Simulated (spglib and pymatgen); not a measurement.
Space group P4/nmm, origin choice 1 (No. 129); a = 4.106 Å, b = 4.106 Å, c = 8.090 Å, α = 90.00°, β = 90.00°, γ = 90.00°

```
atom  site  symmetry       x       y       z
----  ----  --------  ------  ------  ------
Ce      2c       4mm  0.5000  0.0000  0.1451
As      2c       4mm  0.0000  0.5000  0.3394
Ru      2b      -4m2  0.5000  0.5000  0.5000
O       2a      -4m2  0.0000  0.0000  0.0000
```

**Question.** Describe the stacking of atomic layers parallel to (110) and the surface mesh of an ideal cut.

**Answer.** Surface mesh 5.807 Å × 8.090 Å, angle 90.0°, area 46.98 Å². The stacking repeats (up to a lateral shift) every 2.903 Å. Layers (atoms within 0.1 Å grouped), per mesh:

```csv
layer,height (Å),atoms,gap to next (Å)
1,0.00,As2 Ce2,1.45
2,1.45,O2 Ru2,1.45
```

Coordinates from mp-1080105 of the Materials Project (computed, not measured). Worked out with spglib and pymatgen to 0.01 Å.
